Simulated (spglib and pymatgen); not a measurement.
**KLaPdO₃ structure problem**

KLaPdO$_{3}$: monoclinic, a = 13.5335 Å, b = 4.0096 Å, c = 7.6227 Å, α = 90.00°, β = 105.45°, γ = 90.00°.

**Question.** Give the spacings of the planes (-2 -1 3) and (0 2 -1) and the angle between them.

**Answer.** d(-2 -1 3) = 2.136 Å, d(0 2 -1) = 1.934 Å, angle between normals 136.1°; both lie in the zone [-5 -2 -4].

**Question.** Compute d for (3 -2 2) and (1 -1 0) and their interplanar angle.

**Answer.** d(3 -2 2) = 1.563 Å, d(1 -1 0) = 3.833 Å, angle between normals 27.8°; both lie in the zone [2 2 -1].

**Question.** Give the spacings of the planes (230) and (2 -1 -1) and the angle between them.

**Answer.** d(230) = 1.309 Å, d(2 -1 -1) = 3.277 Å, angle between normals 136.4°; both lie in the zone [-3 2 -8].

The structure is the DFT-relaxed one (GGA, GGA+U or r2SCAN) of Materials Project entry mp-556475. Worked out with spglib and pymatgen to 0.01 Å.
